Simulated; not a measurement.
An input for the program (Selenium (P3_121, 3 atoms a cell)):

```yaml
crystal:
  lattice:
    - [4.3662, 0.0, 0.0]
    - [-2.1831, 3.781240118, 0.0]
    - [0.0, 0.0, 4.9536]
  atoms:
    - { symbol: Se, position: [0.2254, 0.0, 0.3333333333] }
    - { symbol: Se, position: [0.0, 0.2254, 0.6666666667] }
    - { symbol: Se, position: [0.7746, 0.7746, 0.0] }
kpoints:
  mp_grid: { grid: [6, 6, 4] }
hamiltonian:
  xc: pbe
  pseudopotentials: { kind: paw, paw: { folder: soft_1 } }
scf:
  occupations: { method: fixed }
gw:
  n_empty_bands: 132
  ecut_chi: 40
  qp_bands: [v1, c1]
  qp_kpoints: []
  bse:
    transition_bands: [v6, c4]
    qp_source: scissors
    spin: singlet
    broadening: 0.15
    e_max: 8
    de: 0.05
    n_excitons: 12
    scissors: 0.721
```

```sh
dft run input.yaml --threads 3 --pin off --max-ram 92160MiB --backend cuda --events-out ev --progress --plain --runs-dir out --devices 1 --max-vram 13GiB
```

**Question.** How long will it take on 1 × NVIDIA H100 80GB HBM3 (shared by 6 runs) with 3 threads of AMD EPYC 7R13 (Zen 3), shared host, and how much memory?

It took 20 s; on shared hardware allow 9.9 s to 40 s. Peak host memory was 1.4 GiB. The sizes that set the cost: 1583 plane waves a state, 24 irreducible k points, 156 bands summed, 53 plane waves in the screening, 3456 rows in the electron-hole matrix and 7 SCF cycles.

The kernel grows as the square of the matrix size, and full diagonalisation as its cube.

[Paths, hosts, dates, memory and timing lines, banners, echoed tables and standing remarks are left out of the program output.]

[Logs are printed without paths, hosts, clocks, repeated set-up lines and the standing remarks that a program may print on its own settings, such as how far it seeks lower states.]

[Runs of the session that timed out or met a known fault of the program may be left out.]

[Cells called generated may have been cut or substituted from an entry of the Crystallography Open Database or the Materials Project.]

[Hosts, paths, dates, database ids (printed as entryN), source tags and the programs' standing remarks are cut or masked in the printed files.]
